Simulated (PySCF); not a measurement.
One ligand Y is varied and pulled off as a radical: Ti(OCH3)3–Y. Gas-phase values, no solvent. One relaxed conformer stands for each flexible species; it need not be the lowest. Multiplicities are imposed; where one is given, others were not computed. Strings in code marks are SMILES.

The HOMO–LUMO gap from two functionals at the same geometries (TPSS-D3(BJ)/def2-SVP), both in PySCF: PBE-D3(BJ)/def2-TZVP and B3LYP-D3(BJ)/def2-TZVP. B3LYP has the VWN-RPA correlation part, as in Gaussian. 

```json
[
 {"species": "Y = Cl", "PBE-D3(BJ)/def2-TZVP (eV)": "4.37", "B3LYP-D3(BJ)/def2-TZVP (eV)": "6.20"},
 {"species": "Y = F", "PBE-D3(BJ)/def2-TZVP (eV)": "4.60", "B3LYP-D3(BJ)/def2-TZVP (eV)": "6.54"},
 {"species": "Y = SH ([Ti(OCH3)3(SH)])", "PBE-D3(BJ)/def2-TZVP (eV)": "3.28", "B3LYP-D3(BJ)/def2-TZVP (eV)": "4.93"}
]
```

Over these rows, drawn at random from the members with no instability flagged (it was tested for open shells, ions and some series alone), PBE minus B3LYP-D3(BJ): mean -1.80 eV, from -1.94 eV to -1.65 eV.
